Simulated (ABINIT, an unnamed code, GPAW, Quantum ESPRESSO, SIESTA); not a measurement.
# One structure in several programs: YC₂ (P1, 3 atoms in the cell)

Self-consistent single point, at a second geometry (lattice scaled by 0.98). First geometry:

```xyz
3
Lattice="-1.8369 1.8369 3.0931 1.8369 -1.8369 3.0931 1.8369 1.8369 -3.0931" Properties=species:S:1:pos:R:3 pbc="T T T"
Y      0.0445    -0.0262    -0.0222
C     -0.0564     0.0318     3.7620
C      0.0119    -0.0056     2.4463
```

Shared settings, as the unnamed code writes them: kpoints.mp_grid.grid = 7 7 9; scf.occupations.method = fermi_dirac; scf.occupations.width = 0.1 eV. Potentials and cutoffs stand in the table.

| code | model | ΔF from the first geometry (meV/atom) | pressure (GPa) | largest force (eV/Å) | cutoff |
|---|---|---|---|---|---|
| ABINIT | PBEsol, norm-conserving pseudopotentials (PseudoDojo nc-sr-04 PBEsol standard) | 1.9 | 5.33 | 0.775 | 41 Ha |
| GPAW | PBEsol, GPAW PAW datasets PBEsol (made by gpaw-setup) | -1.3 | – | 0.766 | 900 eV |
| Quantum ESPRESSO | PBEsol, SSSP 1.1.2 efficiency (PBE) pseudopotentials | 1.1 | 5.16 | 0.775 | 45 Ry |
| unnamed code | PBEsol, PAW files made with PBE | 0.0 | 4.84 | 0.771 | default |
| SIESTA | GGA PBEsol, numerical atomic orbitals DZP, PseudoDojo PBEsol standard norm-conserving potentials (rewritten from UPF to PSML) | 12.1 | 7.63 | 2.175 | grid 350 Ry |

Size of the force on each atom (eV/Å): Sizes of forces hide their directions.

```json
[
 {"code": "ABINIT", "Y1": "0.775", "C2": "0.681", "C3": "0.608"},
 {"code": "GPAW", "Y1": "0.766", "C2": "0.663", "C3": "0.528"},
 {"code": "Quantum ESPRESSO", "Y1": "0.775", "C2": "0.668", "C3": "0.552"},
 {"code": "unnamed code", "Y1": "0.771", "C2": "0.663", "C3": "0.454"},
 {"code": "SIESTA", "Y1": "0.802", "C2": "1.835", "C3": "2.175"}
]
```

A dash marks a value that a program does not give, or that is left out as unsure.

The spread over the programs that give each value: ΔF from the first geometry within 13.4 meV/atom; pressure within 2.79 GPa; largest force within 1.409 eV/Å.

SIESTA uses small atom-centred bases, whose incompleteness enters pressures, forces and empty levels differently from a plane-wave cutoff. The unnamed code's pressure is given at a fixed set of plane waves, as the other plane-wave codes print theirs; with its correction for the finite basis it is 5.00 GPa. The pressure of GPAW is left out: its cutoff lies under the one at which its stress was checked. In the pressure, SIESTA (by 2.48) lies more than 1 GPa from the median of the plane-wave programs. In the force vectors, the unnamed code (by 0.087) and SIESTA (by 1.637) lie more than 0.08 eV/Å from the median of the plane-wave programs.

The starting cell comes from a database of computed structures (which also holds hypothetical and non-ambient phases and stackings), without a prior relaxation at this level. Its atoms were displaced at random from the sites of space group no. 139. For this run, on top of that: lattice scaled by 0.98.

Keys are those of the unnamed code.
